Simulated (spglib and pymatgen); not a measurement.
# PrSi$_{2}$Ni in Cmcm

Space group Cmcm (No. 63); a = 4.181 Å, b = 16.439 Å, c = 4.063 Å, α = 90.00°, β = 90.00°, γ = 90.00°

```csv
atom,site,symmetry,x,y,z
Pr,4c,m2m,0.0000,0.1071,0.7500
Si,4c,m2m,0.0000,0.2498,0.2500
Si,4c,m2m,0.0000,0.5412,0.2500
Ni,4c,m2m,0.0000,0.6821,0.2500
```

In the conventional cell, repeated periodically, the Ni atom at (0.0000, 0.6821, 0.2500) of the first cell is replaced by Sc; no atom relaxes.

Task: Which space group has the crystal after this change?

Result: Orthorhombic, point group mm2 (order 4, from 8), Pearson symbol oP16. Sites in one of the equivalent settings:

Space group Pmm2 (No. 25); a = 4.0629 Å, b = 4.1813 Å, c = 16.4395 Å, α = β = γ = 90.00°

```tsv
atom	site	symmetry	x	y	z
Pr	1b	mm2	0.0000	0.5000	0.3929
Pr	1c	mm2	0.5000	0.0000	0.1071
Si	1a	mm2	0.0000	0.0000	0.2498
Si	1d	mm2	0.5000	0.5000	0.2502
Si	1c	mm2	0.5000	0.0000	0.4588
Si	1b	mm2	0.0000	0.5000	0.0412
Ni	1c	mm2	0.5000	0.0000	0.3179
Ni	1b	mm2	0.0000	0.5000	0.1821
Pr	1a	mm2	0.0000	0.0000	0.8929
Pr	1d	mm2	0.5000	0.5000	0.6071
Si	1b	mm2	0.0000	0.5000	0.7498
Si	1c	mm2	0.5000	0.0000	0.7502
Si	1d	mm2	0.5000	0.5000	0.9588
Si	1a	mm2	0.0000	0.0000	0.5412
Ni	1d	mm2	0.5000	0.5000	0.8179
Sc	1a	mm2	0.0000	0.0000	0.6821
```

Coordinates from mp-5493 of the Materials Project (computed, not measured). (spglib and pymatgen; tolerance 0.01 Å.)
